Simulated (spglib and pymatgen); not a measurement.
## K₅BaTaP₄: one structure

```yaml
crystal:
  lattice:
    - [5.09499, -8.91754, 0.00000]
    - [5.09499, 8.91754, 0.00000]
    - [-0.19391, 0.00000, 7.99428]
  atoms:
    - { symbol: K, position: [0.52530, 0.46430, 0.49930] }
    - { symbol: K, position: [0.46430, 0.52530, 0.99930] }
    - { symbol: K, position: [0.52620, 0.06080, 0.49900] }
    - { symbol: K, position: [0.06080, 0.52620, 0.99900] }
    - { symbol: K, position: [0.14610, 0.86570, 0.32350] }
    - { symbol: K, position: [0.86570, 0.14610, 0.82350] }
    - { symbol: K, position: [0.15410, 0.28890, 0.30440] }
    - { symbol: K, position: [0.28890, 0.15410, 0.80440] }
    - { symbol: K, position: [0.71260, 0.85300, 0.33270] }
    - { symbol: K, position: [0.85300, 0.71260, 0.83270] }
    - { symbol: Ba, position: [0.93290, 0.46450, 0.50440] }
    - { symbol: Ba, position: [0.46450, 0.93290, 0.00440] }
    - { symbol: Ta, position: [0.33450, 0.66950, 0.60490] }
    - { symbol: Ta, position: [0.66950, 0.33450, 0.10490] }
    - { symbol: P, position: [0.33320, 0.67700, 0.30400] }
    - { symbol: P, position: [0.67700, 0.33320, 0.80400] }
    - { symbol: P, position: [0.20310, 0.79390, 0.70770] }
    - { symbol: P, position: [0.79390, 0.20310, 0.20770] }
    - { symbol: P, position: [0.19600, 0.40660, 0.68830] }
    - { symbol: P, position: [0.40660, 0.19600, 0.18830] }
    - { symbol: P, position: [0.59080, 0.80100, 0.71740] }
    - { symbol: P, position: [0.80100, 0.59080, 0.21740] }
```

Task: Compute the reciprocal basis b1, b2, b3 (a_i·b_j = 2π δ_ij).

Result: rows in 1/Å:
```
 0.6166  -0.3523   0.0150
 0.6166   0.3523   0.0150
 0.0000   0.0000   0.7860
```

Zone volume 0.3415 Å⁻³.

Task: How many irreducible k-points remain of a Γ-centred 5×5×6 mesh, with time reversal?

Result: 48 of 150.

Coordinates from mp-1223894 of the Materials Project (computed, not measured). By spglib and pymatgen, symprec 0.01 Å.
